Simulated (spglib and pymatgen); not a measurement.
This cell was written in a non-standard basis with a shifted origin.

```cif
data_B4Ti4
_chemical_formula_sum 'B4 Ti4'
_space_group_name_H-M_alt 'P 1'
_space_group_IT_number 1
_cell_length_a 5.48519
_cell_length_b 4.55887
_cell_length_c 8.20822
_cell_angle_alpha 123.738
_cell_angle_beta 48.067
_cell_angle_gamma 146.214
loop_
_space_group_symop_operation_xyz
  'x, y, z'
loop_
_atom_site_label
_atom_site_type_symbol
_atom_site_fract_x
_atom_site_fract_y
_atom_site_fract_z
_atom_site_occupancy
B1 B 0.77484 0.98504 0.94264 1
B2 B 0.83486 0.98504 0.38262 1
B3 B 0.33486 0.68422 0.88262 1
B4 B 0.27484 0.68422 0.44264 1
Ti1 Ti 0.48236 0.20685 0.73512 1
Ti2 Ti 0.12734 0.20685 0.59014 1
Ti3 Ti 0.62734 0.46241 0.09014 1
Ti4 Ti 0.98236 0.46241 0.23512 1
```

**Question.** Reduce this cell to its standard setting and name the space group.

**Answer.** Orthorhombic, point group mmm, Pearson symbol oP8; the primitive cell holds 8 atoms. Sites, in one of the equivalent choices of origin:

Space group Pnma (No. 62); a = 6.106 Å, b = 3.050 Å, c = 4.559 Å, α = β = γ = 90.00°

```csv
atom,site,symmetry,x,y,z
Ti,4c,.m.,0.1775,0.2500,0.1222
B,4c,.m.,0.0300,0.2500,0.5996
```

The structure is the DFT-relaxed one (GGA, GGA+U or r2SCAN) of Materials Project entry mp-7857. By spglib and pymatgen, symprec 0.01 Å.
